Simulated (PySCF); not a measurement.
Gas-phase reaction: SiF2(OH)2 + 2 SiH3F ⇌ c-Si3H6 + 2 F2 + 2 OH

Method: PySCF energies (xtb for GFN2) plus ideal-gas RRHO corrections (1 bar). † marks an energy on the PBE0/def2-TZVP geometry and frequencies; other levels use their own. CCSD(T) freezes the core. Open shells (unrestricted): OH (multiplicity 2); the rest are closed-shell singlets. GFN2 has no spin-polarisation term. Spin-orbit splitting is ignored; it lowers the true energy and changes the entropy of OH. SiF2(OH)2, c-Si3H6: computed as isolated molecules; such fragments, hydroxides, amides, oligomers or adducts are transient or little studied in the gas. CCSD(T) isn't extrapolated to the basis-set limit.

CCSD(T)/def2-SVP† gives ΔH°(298 K) = 2348 kJ.

Problem. What do GFN2-xTB, BLYP/def2-TZVP†, LDA/def2-TZVP† give?

Solution. GFN2-xTB: 2711 kJ; BLYP/def2-TZVP†: 2390 kJ; LDA/def2-TZVP†: 2550 kJ. For scale, ΔH°(298 K) is 2348 kJ at this level, 2510 kJ at ωB97M-V/def2-TZVP†, and runs from 2281 to 2711 kJ over the 20 levels computed.
